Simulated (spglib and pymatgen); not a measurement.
Space group P-3m1 (No. 164); a = b = 4.1559 Å, c = 11.2996 Å, α = β = 90.00°, γ = 120.00°

```json
[
 {"atom": "Pr", "site": "2c", "symmetry": "3m.", "x": "0.0000", "y": "0.0000", "z": "0.1818"},
 {"atom": "Al", "site": "2d", "symmetry": "3m.", "x": "0.6667", "y": "0.3333", "z": "0.4183"},
 {"atom": "Si", "site": "2d", "symmetry": "3m.", "x": "0.3333", "y": "0.6667", "z": "0.3572"},
 {"atom": "Si", "site": "2d", "symmetry": "3m.", "x": "0.6667", "y": "0.3333", "z": "0.0049"}
]
```

Question: Describe the stacking of atomic layers parallel to (110) and the surface mesh of an ideal cut.

Answer: Surface mesh 7.198 Å × 11.300 Å, angle 90.0°, area 81.34 Å². The stacking repeats (up to a lateral shift) every 2.078 Å. Layers (atoms within 0.1 Å grouped), per mesh:

| layer | height (Å) | atoms | gap to next (Å) |
|---|---|---|---|
| 1 | 0.00 | Al2 Pr2 Si4 | 2.08 |

Coordinates from mp-571554 of the Materials Project (computed, not measured). By spglib and pymatgen, symprec 0.01 Å.
